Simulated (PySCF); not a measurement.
Gas-phase reaction: 2 SiO(OH)2 + 2 HO2 = 2 SiH3 + 5 O2

Computed with PySCF (xtb for GFN2) and rigid-rotor harmonic-oscillator thermochemistry at 1 bar. † marks an energy on the PBE0/def2-TZVP geometry and frequencies; other levels use their own. MP2 and CCSD(T) freeze the core. Open shells (unrestricted): HO2 (multiplicity 2), SiH3 (multiplicity 2), O2 (multiplicity 3); the rest are closed-shell singlets. GFN2 has no spin-polarisation term. SiO(OH)2: computed as isolated molecules; such fragments, hydroxides, amides, oligomers or adducts are transient or little studied in the gas. MP2 isn't extrapolated to the basis-set limit. CCSD(T) isn't extrapolated to the basis-set limit.

| level | ΔH°(298 K), kJ |
|---|---|
| BLYP/def2-TZVP† | ___ |
| CCSD(T)/def2-TZVPP† | ___ |
| GFN2-xTB | 3084 |
| HF/def2-TZVP† | 1557 |
| MP2/def2-SVP† | 1659 |
| MP2/def2-TZVPP† | 1982 |
| PBE/def2-SVP | ___ |
| r2SCAN/def2-TZVP† | ___ |

Q: Some entries are withheld; supply them.

A: 
- BLYP/def2-TZVP†, ΔH°(298 K), kJ: 1738
- CCSD(T)/def2-TZVPP†, ΔH°(298 K), kJ: 1908
- PBE/def2-SVP, ΔH°(298 K), kJ: 1562
- r2SCAN/def2-TZVP†, ΔH°(298 K), kJ: 1774
